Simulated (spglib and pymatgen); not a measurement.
# MoRh in Pmma

Space group Pmma (No. 51); a = 4.4158 Å, b = 2.7349 Å, c = 4.8132 Å, α = β = γ = 90.00°

```json
[
 {"atom": "Mo", "site": "2e", "symmetry": "mm2", "x": "0.7500", "y": "0.0000", "z": "0.1709"},
 {"atom": "Rh", "site": "2f", "symmetry": "mm2", "x": "0.2500", "y": "0.5000", "z": "0.3266"}
]
```

Q: Expand the sites to the full conventional cell.

A: 4 atoms, in fractional coordinates:

```
atom       x       y       z
----  ------  ------  ------
Mo    0.2500  0.0000  0.8291
Mo    0.7500  0.0000  0.1709
Rh    0.2500  0.5000  0.3266
Rh    0.7500  0.5000  0.6734
```

The structure is the DFT-relaxed one (GGA, GGA+U or r2SCAN) of Materials Project entry mp-12595. By spglib and pymatgen, symprec 0.01 Å.
